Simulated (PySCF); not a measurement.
Gas-phase reaction: GaH3.NH3 → GaH3 + NH3

Method: PySCF energies plus ideal-gas RRHO corrections (1 bar). † marks an energy on the PBE0/def2-TZVP geometry and frequencies; other levels use their own. MP2 freezes the core. All species are closed-shell singlets. B3LYP is the form with VWN-RPA correlation. Ga: all electrons, no relativistic terms. Adducts (GaH3.NH3) have no counterpoise correction, and HF, PBE, BLYP, B3LYP and PBE0 lack dispersion. GaH3.NH3, GaH3: computed as isolated molecules; such fragments, hydroxides, amides, oligomers or adducts are transient or little studied in the gas. MP2 isn't extrapolated to the basis-set limit.

HF/def2-TZVP† gives ΔH°(298 K) = 72 kJ.

Problem. What do B3LYP/def2-TZVP†, MP2/def2-SVP†, PBE0/def2-TZVP give?

Solution. B3LYP/def2-TZVP†: 77 kJ; MP2/def2-SVP†: 109 kJ; PBE0/def2-TZVP: 89 kJ. For scale, ΔH°(298 K) is 72 kJ at this level, 91 kJ at ωB97M-V/def2-TZVP†, and runs from 69 to 120 kJ over the 20 levels computed.
